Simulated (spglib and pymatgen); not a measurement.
Simulated powder pattern, Cu Kα1, λ = 1.54056 Å (kinematic, ideal powder, no thermal factors, no anomalous dispersion; the 14 strongest lines at most, above 1 %, up to 2θ = 90°):

| 2θ (°) | I/Imax (%) |
|---|---|
| 21.41 | 26 |
| 29.10 | 38 |
| 33.76 | 31 |
| 34.70 | 29 |
| 39.55 | 19 |
| 40.33 | 30 |
| 41.13 | 100 |
| 43.61 | 28 |
| 56.26 | 14 |
| 56.89 | 13 |
| 65.42 | 24 |
| 73.22 | 11 |
| 78.38 | 14 |
| 89.27 | 13 |

Problem. Pick the candidate that matches the pattern.
A) CeAlCu, P-62m (No. 189), a = b = 7.1660 Å, c = 4.1099 Å, α = β = 90.00°, γ = 120.00°
B) CeGaCu4, Cmmm (No. 65), a = 5.1142 Å, b = 8.8644 Å, c = 4.1444 Å, α = β = γ = 90.00°
C) Ce(CuGe)2, I4/mmm (No. 139), a = b = 4.1567 Å, c = 10.1255 Å, α = β = γ = 90.00°
D) CeAl2Cu3, Cmmm (No. 65), a = 5.3052 Å, b = 8.8723 Å, c = 4.1477 Å, α = β = γ = 90.00°

Solution. D, CeAl2Cu3, Cmmm (No. 65), a = 5.3052 Å, b = 8.8723 Å, c = 4.1477 Å, α = β = γ = 90.00°

Other candidates: Ce(CuGe)2, DFT-relaxed, Materials Project mp-20173; CeGaCu4, DFT-relaxed, Materials Project mp-1226702; CeAlCu, DFT-relaxed, Materials Project mp-1079868.

Coordinates from mp-1226644 of the Materials Project (computed, not measured). (spglib and pymatgen; tolerance 0.01 Å.)
